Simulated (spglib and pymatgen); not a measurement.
## CeAsRh structure problem

```
CELL_PARAMETERS angstrom
      4.27605     0.00000     0.00000
     -2.13803     3.70317     0.00000
      0.00000     0.00000     7.63230
ATOMIC_POSITIONS crystal
  Ce 0.00000 0.00000 0.00000
  Ce 0.00000 0.00000 0.50000
  As 0.66667 0.33333 0.75000
  As 0.33333 0.66667 0.25000
  Rh 0.66667 0.33333 0.25000
  Rh 0.33333 0.66667 0.75000
```

Convert this structure to an XYZ file.


```xyz
6
Lattice="4.2761 0.0000 0.0000 -2.1380 3.7032 0.0000 0.0000 0.0000 7.6323" Properties=species:S:1:pos:R:3 pbc="T T T"
Ce     0.0000     0.0000     0.0000
Ce     0.0000     0.0000     3.8161
As     2.1380     1.2344     5.7242
As     0.0000     2.4688     1.9081
Rh     2.1380     1.2344     1.9081
Rh     0.0000     2.4688     5.7242
```

Structure: Materials Project mp-1183832, relaxed with DFT. Worked out with spglib and pymatgen to 0.01 Å.
